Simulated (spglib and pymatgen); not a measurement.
Cr3B4: a form to analyse

The cell below is in an arbitrary setting: basis, origin, orientation and order of atoms are not standard.

```cif
data_B4Cr3
_chemical_formula_sum 'B4 Cr3'
_space_group_name_H-M_alt 'P 1'
_space_group_IT_number 1
_cell_length_a 2.92451
_cell_length_b 6.80555
_cell_length_c 7.94441
_cell_angle_alpha 159.119
_cell_angle_beta 100.606
_cell_angle_gamma 77.593
loop_
_space_group_symop_operation_xyz
  'x, y, z'
loop_
_atom_site_label
_atom_site_type_symbol
_atom_site_fract_x
_atom_site_fract_y
_atom_site_fract_z
_atom_site_occupancy
B1 B 0.88753 0.33900 0.35671 1
B2 B 0.75471 0.73746 0.48953 1
B3 B 0.46150 0.11709 0.28274 1
B4 B 0.18074 0.95937 0.56350 1
Cr1 Cr 0.63534 0.59557 0.10890 1
Cr2 Cr 0.00690 0.48089 0.73734 1
Cr3 Cr 0.32112 0.03823 0.92312 1
```

What is the symmetry of this crystal? Give space group, standard cell and sites.

Orthorhombic, point group mmm, Pearson symbol oI14; the primitive cell holds 7 atoms. Sites, in one of the equivalent choices of origin:

Space group Immm (No. 71); a = 2.8981 Å, b = 2.9245 Å, c = 12.9734 Å, α = β = γ = 90.00°

```tsv
atom	site	symmetry	x	y	z
Cr	4i	mm2	0.0000	0.0000	0.1858
Cr	2d	mmm	0.0000	0.5000	0.0000
B	4j	mm2	0.5000	0.0000	0.0664
B	4i	mm2	0.0000	0.0000	0.3596
```

Coordinates from mp-889 of the Materials Project (computed, not measured). (spglib and pymatgen; tolerance 0.01 Å.)
